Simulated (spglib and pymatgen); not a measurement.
## Fe4Co3(PO4)6 in P-1

Space group P-1 (No. 2); a = 6.412 Å, b = 7.955 Å, c = 9.411 Å, α = 104.47°, β = 108.39°, γ = 101.41°

| atom | site | symmetry | x | y | z |
|---|---|---|---|---|---|
| Fe | 2i | 1 | 0.3841 | 0.4505 | 0.1135 |
| Fe | 2i | 1 | 0.0461 | 0.7242 | 0.5266 |
| Co | 2i | 1 | 0.2928 | 0.8057 | 0.2901 |
| Co | 1a | -1 | 0.0000 | 0.0000 | 0.0000 |
| P | 2i | 1 | 0.2262 | 0.1484 | 0.7708 |
| P | 2i | 1 | 0.3934 | 0.2235 | 0.3672 |
| P | 2i | 1 | 0.9109 | 0.4041 | 0.1675 |
| O | 2i | 1 | 0.7895 | 0.0500 | 0.2943 |
| O | 2i | 1 | 0.2257 | 0.1954 | 0.9434 |
| O | 2i | 1 | 0.6281 | 0.2269 | 0.4903 |
| O | 2i | 1 | 0.0172 | 0.1918 | 0.6633 |
| O | 2i | 1 | 0.1246 | 0.5354 | 0.1620 |
| O | 2i | 1 | 0.8905 | 0.2101 | 0.0848 |
| O | 2i | 1 | 0.0624 | 0.5503 | 0.6540 |
| O | 2i | 1 | 0.2708 | 0.0326 | 0.2357 |
| O | 2i | 1 | 0.6920 | 0.4584 | 0.0839 |
| O | 2i | 1 | 0.2480 | 0.2720 | 0.4632 |
| O | 2i | 1 | 0.4480 | 0.3634 | 0.2871 |
| O | 2i | 1 | 0.4547 | 0.2686 | 0.7757 |

Generate every atomic position in the conventional cell.

37 atoms, in fractional coordinates:

```json
[
 {"atom": "Fe", "x": "0.3841", "y": "0.4505", "z": "0.1135"},
 {"atom": "Fe", "x": "0.6159", "y": "0.5495", "z": "0.8865"},
 {"atom": "Fe", "x": "0.0461", "y": "0.7242", "z": "0.5266"},
 {"atom": "Fe", "x": "0.9539", "y": "0.2758", "z": "0.4734"},
 {"atom": "Co", "x": "0.2928", "y": "0.8057", "z": "0.2901"},
 {"atom": "Co", "x": "0.7072", "y": "0.1943", "z": "0.7099"},
 {"atom": "Co", "x": "0.0000", "y": "0.0000", "z": "0.0000"},
 {"atom": "P", "x": "0.2262", "y": "0.1484", "z": "0.7708"},
 {"atom": "P", "x": "0.7738", "y": "0.8516", "z": "0.2292"},
 {"atom": "P", "x": "0.3934", "y": "0.2235", "z": "0.3672"},
 {"atom": "P", "x": "0.6066", "y": "0.7765", "z": "0.6328"},
 {"atom": "P", "x": "0.0891", "y": "0.5959", "z": "0.8325"},
 {"atom": "P", "x": "0.9109", "y": "0.4041", "z": "0.1675"},
 {"atom": "O", "x": "0.2105", "y": "0.9500", "z": "0.7057"},
 {"atom": "O", "x": "0.7895", "y": "0.0500", "z": "0.2943"},
 {"atom": "O", "x": "0.2257", "y": "0.1954", "z": "0.9434"},
 {"atom": "O", "x": "0.7743", "y": "0.8046", "z": "0.0566"},
 {"atom": "O", "x": "0.3719", "y": "0.7731", "z": "0.5097"},
 {"atom": "O", "x": "0.6281", "y": "0.2269", "z": "0.4903"},
 {"atom": "O", "x": "0.0172", "y": "0.1918", "z": "0.6633"},
 {"atom": "O", "x": "0.9828", "y": "0.8082", "z": "0.3367"},
 {"atom": "O", "x": "0.1246", "y": "0.5354", "z": "0.1620"},
 {"atom": "O", "x": "0.8754", "y": "0.4646", "z": "0.8380"},
 {"atom": "O", "x": "0.1095", "y": "0.7899", "z": "0.9152"},
 {"atom": "O", "x": "0.8905", "y": "0.2101", "z": "0.0848"},
 {"atom": "O", "x": "0.0624", "y": "0.5503", "z": "0.6540"},
 {"atom": "O", "x": "0.9376", "y": "0.4497", "z": "0.3460"},
 {"atom": "O", "x": "0.2708", "y": "0.0326", "z": "0.2357"},
 {"atom": "O", "x": "0.7292", "y": "0.9674", "z": "0.7643"},
 {"atom": "O", "x": "0.3080", "y": "0.5417", "z": "0.9161"},
 {"atom": "O", "x": "0.6920", "y": "0.4583", "z": "0.0839"},
 {"atom": "O", "x": "0.2480", "y": "0.2720", "z": "0.4632"},
 {"atom": "O", "x": "0.7520", "y": "0.7280", "z": "0.5368"},
 {"atom": "O", "x": "0.4480", "y": "0.3634", "z": "0.2871"},
 {"atom": "O", "x": "0.5520", "y": "0.6366", "z": "0.7129"},
 {"atom": "O", "x": "0.4547", "y": "0.2686", "z": "0.7757"},
 {"atom": "O", "x": "0.5453", "y": "0.7314", "z": "0.2243"}
]
```

Coordinates from mp-18085 of the Materials Project (computed, not measured). Analysis: spglib and pymatgen, 0.01 Å.
